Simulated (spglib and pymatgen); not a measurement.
This cell was written in a non-standard basis with a shifted origin.

```cif
data_Ag4Sm3Sn4
_chemical_formula_sum 'Ag4 Sm3 Sn4'
_space_group_name_H-M_alt 'P 1'
_space_group_IT_number 1
_cell_length_a 13.67334
_cell_length_b 7.37096
_cell_length_c 8.84863
_cell_angle_alpha 114.614
_cell_angle_beta 83.693
_cell_angle_gamma 36.039
loop_
_space_group_symop_operation_xyz
  'x, y, z'
loop_
_atom_site_label
_atom_site_type_symbol
_atom_site_fract_x
_atom_site_fract_y
_atom_site_fract_z
_atom_site_occupancy
Ag1 Ag 0.77364 0.28449 0.84155 1
Ag2 Ag 0.11504 0.55233 0.18295 1
Ag3 Ag 0.77364 0.89373 0.84155 1
Ag4 Ag 0.11504 0.94309 0.18295 1
Sm1 Sm 0.44434 0.91841 0.51225 1
Sm2 Sm 0.31522 0.54753 0.38313 1
Sm3 Sm 0.57346 0.28929 0.64137 1
Sn1 Sn 0.94434 0.61318 0.01225 1
Sn2 Sn 0.94434 0.22364 0.01225 1
Sn3 Sn 0.22873 0.13402 0.29664 1
Sn4 Sn 0.65995 0.70280 0.72786 1
```

Problem. Reduce this cell to its standard setting and name the space group.

Solution. Orthorhombic, point group mmm, Pearson symbol oI22; the primitive cell holds 11 atoms. Sites, in one of the equivalent choices of origin:

Space group Immm (No. 71); a = 4.6207 Å, b = 7.3709 Å, c = 15.4114 Å, α = 90.00°, β = 90.00°, γ = 90.00°

| atom | site | symmetry | x | y | z |
|---|---|---|---|---|---|
| Sm | 4j | mm2 | 0.0000 | 0.5000 | 0.1291 |
| Sm | 2a | mmm | 0.0000 | 0.0000 | 0.0000 |
| Ag | 8l | m.. | 0.0000 | 0.3046 | 0.3293 |
| Sn | 4i | mm2 | 0.0000 | 0.0000 | 0.2156 |
| Sn | 4h | m2m | 0.0000 | 0.1948 | 0.5000 |

The structure is the DFT-relaxed one (GGA, GGA+U or r2SCAN) of Materials Project entry mp-1205500. Analysis: spglib and pymatgen, 0.01 Å.
